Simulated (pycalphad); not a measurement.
All values are pycalphad results on the COST 507 light-alloy database (1999) (1 atm), not direct measurements. These are 1990s assessments: newer ones move some temperatures and phases. Diffusion is slow at the low end, where real alloys seldom reach equilibrium.

Molar enthalpy of Al-0.81Mn-0.34Fe (at.%) in equilibrium (SER reference):

```json
[
 {"T (°C)": "1577", "H (kJ/mol)": "57.23", "phases": "LIQUID"},
 {"T (°C)": "1502", "H (kJ/mol)": "54.83", "phases": "LIQUID"},
 {"T (°C)": "1427", "H (kJ/mol)": "52.44", "phases": "LIQUID"},
 {"T (°C)": "1352", "H (kJ/mol)": "50.04", "phases": "LIQUID"},
 {"T (°C)": "1277", "H (kJ/mol)": "47.65", "phases": "LIQUID"},
 {"T (°C)": "1202", "H (kJ/mol)": "45.26", "phases": "LIQUID"},
 {"T (°C)": "1127", "H (kJ/mol)": "42.87", "phases": "LIQUID"},
 {"T (°C)": "1052", "H (kJ/mol)": "40.48", "phases": "LIQUID"},
 {"T (°C)": "977", "H (kJ/mol)": "38.09", "phases": "LIQUID"},
 {"T (°C)": "902", "H (kJ/mol)": "35.70", "phases": "LIQUID"},
 {"T (°C)": "827", "H (kJ/mol)": "33.31", "phases": "LIQUID"},
 {"T (°C)": "752", "H (kJ/mol)": "30.93", "phases": "LIQUID"},
 {"T (°C)": "677", "H (kJ/mol)": "28.54", "phases": "LIQUID"},
 {"T (°C)": "602", "H (kJ/mol)": "14.85", "phases": "FCC_A1 + AL6MN"},
 {"T (°C)": "527", "H (kJ/mol)": "12.39", "phases": "FCC_A1 + AL6MN"},
 {"T (°C)": "452", "H (kJ/mol)": "10.08", "phases": "FCC_A1 + AL6MN"},
 {"T (°C)": "377", "H (kJ/mol)": "7.88", "phases": "FCC_A1 + AL6MN"},
 {"T (°C)": "302", "H (kJ/mol)": "5.76", "phases": "FCC_A1 + AL6MN"},
 {"T (°C)": "227", "H (kJ/mol)": "3.70", "phases": "FCC_A1 + AL6MN"}
]
```

Cooling from 677 °C to 602 °C, across the freezing range, releases 13.7 kJ/mol, or 501 J/g. The slope is 32 J/(mol K) in the liquid and 33 J/(mol K) just below the solidus, where it includes any heat of precipitation. Liquidus 673 °C, solidus 656 °C. Changes were sought between steps of 75 K, so a narrower field can be missed.

Database names, with the compositions (at.%) that they take in these runs: AL6MN: Al 86 Mn 9 Fe 4. FCC_A1 is fcc.
